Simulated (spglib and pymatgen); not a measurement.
MgZr2: trigonal, a = 3.2330 Å, b = 3.2330 Å, c = 23.3295 Å, α = 90.00°, β = 90.00°, γ = 120.00°.

Compute d for (3 2 -1) and (-2 1 1) and their interplanar angle.

d(3 2 -1) = 0.642 Å, d(-2 1 1) = 1.613 Å, angle between normals 126.6°; both lie in the zone [3 -1 7].

Compute d for (111) and (-1 2 2) and their interplanar angle.

d(111) = 1.613 Å, d(-1 2 2) = 1.601 Å, angle between normals 59.8°; both lie in the zone [0 -1 1].

Compute d for (0 3 -1) and (-1 3 3) and their interplanar angle.

d(0 3 -1) = 0.933 Å, d(-1 3 3) = 1.049 Å, angle between normals 21.5°; both lie in the zone [12 1 3].

Structure: Materials Project mp-1061732, relaxed with DFT. By spglib and pymatgen, symprec 0.01 Å.
